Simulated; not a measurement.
The volume per atom in a series of structures.

Cell A: W (bcc, Im-3m), 1 atom in the cell; spin state with PBE: run without spin, k-point mesh 26×26×26 on the run's own vectors.
```
CELL_PARAMETERS angstrom
     -1.59197     1.59197     1.59197
      1.59197    -1.59197     1.59197
      1.59197     1.59197    -1.59197
ATOMIC_POSITIONS crystal
  W  0.00000 0.00000 0.00000
```

Cell B: W (Pm-3n), 8 atoms in the cell; this is a cell whose start was taken from, or built on, an entry of a structure database, and that this text hasn't matched to a measured one; spin state with PBE: run without spin, k-point mesh 10×10×10 on the run's own vectors.
```
CELL_PARAMETERS angstrom
      5.07949     0.00000     0.00000
      0.00000     5.07949     0.00000
      0.00000     0.00000     5.07949
ATOMIC_POSITIONS crystal
  W  0.25000 0.00000 0.50000
  W  0.75000 0.00000 0.50000
  W  0.50000 0.75000 0.00000
  W  0.50000 0.25000 0.00000
  W  0.00000 0.50000 0.75000
  W  0.00000 0.50000 0.25000
  W  0.00000 0.00000 0.00000
  W  0.50000 0.50000 0.50000
```

Plane-wave PAW calculations with the program, its PAW set soft_1. Each column's cells are at rest at that level. No structure search was made; lower ones may exist. The meshes named are those of the closing points.

Values (Å³):

```csv
cell,PBE,r2SCAN (own geometry)
A,16.14,15.92
B,16.38,16.14
```

With PBE the value of B exceeds that of A by 0.24 Å³. With r2SCAN (own geometry) the value of B exceeds that of A by 0.22 Å³.
